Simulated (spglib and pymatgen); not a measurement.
The cell below is in an arbitrary setting: basis, origin, orientation and order of atoms are not standard.

```yaml
crystal:
  lattice:
    - [-4.38417, -3.28029, 0.45512]
    - [-0.75524, -0.84313, -13.35213]
    - [5.04755, -2.16530, -0.14878]
  atoms:
    - { symbol: Nb, position: [0.99650, 0.47307, 0.44662] }
    - { symbol: Nb, position: [0.66317, 0.97307, 0.77996] }
    - { symbol: Nb, position: [0.99650, 0.79487, 0.44662] }
    - { symbol: Nb, position: [0.32983, 0.13397, 0.11329] }
    - { symbol: Nb, position: [0.32983, 0.63397, 0.11329] }
    - { symbol: Nb, position: [0.66317, 0.29487, 0.77996] }
    - { symbol: Rh, position: [0.49582, 0.80147, 0.94730] }
    - { symbol: Rh, position: [0.99785, 0.80147, 0.94730] }
    - { symbol: Rh, position: [0.16384, 0.96647, 0.78131] }
    - { symbol: Rh, position: [0.82521, 0.63397, 0.10405] }
    - { symbol: Rh, position: [0.16384, 0.30147, 0.78131] }
    - { symbol: Rh, position: [0.83445, 0.13397, 0.60867] }
    - { symbol: Rh, position: [0.83445, 0.13397, 0.12253] }
    - { symbol: Rh, position: [0.16384, 0.30147, 0.27928] }
    - { symbol: Rh, position: [0.32059, 0.13397, 0.60867] }
    - { symbol: Rh, position: [0.49582, 0.46647, 0.44527] }
    - { symbol: Rh, position: [0.82521, 0.63397, 0.61791] }
    - { symbol: Rh, position: [0.66181, 0.30147, 0.27928] }
    - { symbol: Rh, position: [0.66181, 0.96647, 0.27928] }
    - { symbol: Rh, position: [0.16384, 0.96647, 0.27928] }
    - { symbol: Rh, position: [0.33907, 0.63397, 0.61791] }
    - { symbol: Rh, position: [0.99785, 0.46647, 0.94730] }
    - { symbol: Rh, position: [0.49582, 0.46647, 0.94730] }
    - { symbol: Rh, position: [0.49582, 0.80147, 0.44527] }
```

**Question.** What is the symmetry of this crystal? Give space group, standard cell and sites.

**Answer.** Hexagonal, point group 6/mmm, Pearson symbol hP24; the primitive cell holds 24 atoms. Sites, in one of the equivalent choices of origin:

Space group P6₃/mmc (No. 194); a = b = 5.494 Å, c = 13.400 Å, α = β = 90.00°, γ = 120.00°

```tsv
atom	site	symmetry	x	y	z
Nb	2b	-6m2	0.0000	0.0000	0.2500
Nb	4f	3m.	0.3333	0.6667	0.0891
Rh	6h	mm2	0.5046	0.0092	0.2500
Rh	12k	.m.	0.3320	0.1660	0.0825
```

The structure is the DFT-relaxed one (GGA, GGA+U or r2SCAN) of Materials Project entry mp-1191559. Worked out with spglib and pymatgen to 0.01 Å.
